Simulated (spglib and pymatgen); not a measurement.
Space group Fm-3m (No. 225); a = b = c = 8.9166 Å, α = β = γ = 90.00°

```csv
atom,site,symmetry,x,y,z
K,8c,-43m,0.2500,0.2500,0.2500
Na,4b,m-3m,0.5000,0.5000,0.5000
Y,4a,m-3m,0.0000,0.0000,0.0000
F,24e,4m.m,0.0000,0.0000,0.2444
```

With the formal charges K +1, Na +1, Y +3, F -1, give the electrostatic site potentials and the Ewald energy per formula unit.

Ewald energy -86.96 eV per K2NaYF6 (-8391 kJ/mol). Potentials: K (8c) -8.70 V, Na (4b) -13.69 V, Y (4a) -26.33 V, F (24e) 10.64 V (zero of potential: the cell average). This is the point-charge term alone, without repulsion, polarisation or covalency.

The structure is the DFT-relaxed one (GGA, GGA+U or r2SCAN) of Materials Project entry mp-13799. Worked out with spglib and pymatgen to 0.01 Å.
